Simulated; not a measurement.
Unnamed-code run on Pt3Ti (P4mm, 4 atoms in the cell): self-consistent single point.

Method of the run: PBE, PAW files (plane waves; the unnamed code).

The change in words: lattice scaled by 0.98; kpoints.mp_grid.grid: 8 8 8 → 27 27 27. Reference geometry:
```xyz
4
Lattice="3.9396 0.0000 0.0000 0.0000 3.9396 0.0000 0.0000 0.0000 3.9396" Properties=species:S:1:pos:R:3 pbc="T T T"
Ti     0.0000     0.0000     0.0500
Pt     0.0000     1.9698     1.9698
Pt     1.9698     0.0000     1.9698
Pt     1.9698     1.9698     0.0000
```

Reference input (self-consistent single point, DFT, PBE, plane waves, PAW files): basis.ecutwfc = 420 eV; kpoints.mp_grid.grid = 8 8 8; hamiltonian.xc = pbe; hamiltonian.pseudopotentials = {kind: paw} (the program's default PAW files); scf.occupations.method = gaussian; scf.occupations.width = 0.1 eV. This run's input differs from it in these lines:

Input for the unnamed code:
```diff
@@ -2,5 +2,5 @@
   lattice:
-    - [3.939600, 0.000000, 0.000000]
-    - [0.000000, 3.939600, 0.000000]
-    - [0.000000, 0.000000, 3.939600]
+    - [3.860808, 0.000000, 0.000000]
+    - [0.000000, 3.860808, 0.000000]
+    - [0.000000, 0.000000, 3.860808]
   atoms:
@@ -14,3 +14,3 @@
   mp_grid:
-    grid: [8, 8, 8]
+    grid: [27, 27, 27]
 hamiltonian:
```

Output, abridged:

```
SCF iter   1: F=—  HF=-40088.657032 eV  |F-HF|=—  |Δ(HF+E_count)|=         —  Δρ=3.99e-1  dr2=1.72e2  ethr=3.10e-3  ⟨swp⟩=4.4  Hψ=179277  notcnv=0
all-band conjugate gradients solve this SCF's bands
preconditioner: auto → Kerker (q_TF=auto, 2.791 Å⁻¹)
SCF iter   2: F=—  HF=-40078.837753 eV  |F-HF|=—  |Δ(HF+E_count)|=    9.82e0  Δρ=1.59e-1  dr2=3.01e1  ethr=3.10e-3  ⟨swp⟩=2.5  Hψ=110537  notcnv=0  defer=2084
   [... lines left out ...]
SCF iter   7: F=—  HF=-40077.000945 eV  |F-HF|=—  |Δ(HF+E_count)|=   5.05e-5  Δρ=1.62e-4  dr2=1.20e-5  ethr=6.05e-7  ⟨swp⟩=1.9  Hψ=63820  notcnv=0  defer=1942
SCF iter   8: F=—  HF=-40077.000948 eV  |F-HF|=—  |Δ(HF+E_count)|=   3.06e-6  Δρ=4.29e-5  dr2=1.37e-6  ethr=1.82e-8  ⟨swp⟩=2.1  Hψ=85535  notcnv=0  defer=1942
SCF iter   9: F=—  HF=-40077.000948 eV  |F-HF|=—  |Δ(HF+E_count)|=   1.51e-7  Δρ=1.09e-5  dr2=1.16e-7  ethr=2.08e-9  ⟨swp⟩=1.0  Hψ=56865  notcnv=0  defer=1942
SCF iter  10: F=-40077.000948 eV  HF=-40077.000948 eV  |F-HF|=4.20e-9  |Δ(HF+E_count)|=   9.79e-9  Δρ=2.25e-6  dr2=5.09e-9  ethr=1.52e-10  ⟨swp⟩=8.4  Hψ=187594  notcnv=0
SCF 1 converged in 10 iterations: F = -40077.000948 eV  dr2 = 5.09e-9
Free energy (F): -40077.000948 eV
Internal energy: -40076.995299 eV  (E = F + TS)
E sigma→0 (E₀):  -40076.998124 eV
Entropy (-TS):   -0.005648 eV (-1.412 meV/atom)
Fermi energy:    23.387582 eV
--- Forces (eV/Å), atoms counted from 1 ---
  atom   1  Ti    -0.00000000     0.00000000    -0.30550746
  atom   2  Pt     0.00000000     0.00000000     0.13129803
  atom   3  Pt     0.00000000     0.00000000     0.13129803
  atom   4  Pt     0.00000000     0.00000000     0.04291454
--- Stress (GPa, compression-positive) ---
       18.771238       0.000000       0.000000
        0.000000      18.771238       0.000000
        0.000000       0.000000      18.818837
  P = ⅓ Tr σ = 18.7871 GPa (187.871 kbar)
  The stress holds the Pulay correction. Without it, at fixed plane waves, as pw.x and ABINIT print it: P = 18.6933 GPa
```

The run converged in 10 iterations. Against the reference run the free energy rises by 53.9 meV/atom, the pressure goes from 1.63 to 18.79 GPa and the largest force goes from 0.197 to 0.306 eV/Å.

The starting cell has typed, rounded lattice constants, without a prior relaxation at this level. Its lattice was rescaled by up to half a per cent. One atom was moved a little off its site on purpose. For this run, on top of that: lattice scaled by 0.98. Spin polarisation is off. With a pressure of about 19 GPa the cell is away from its equilibrium volume at this level. The unnamed code's pressure includes its estimate of the finite-basis (Pulay) stress.

Cost on one core of a shared machine: roughly 4 min.
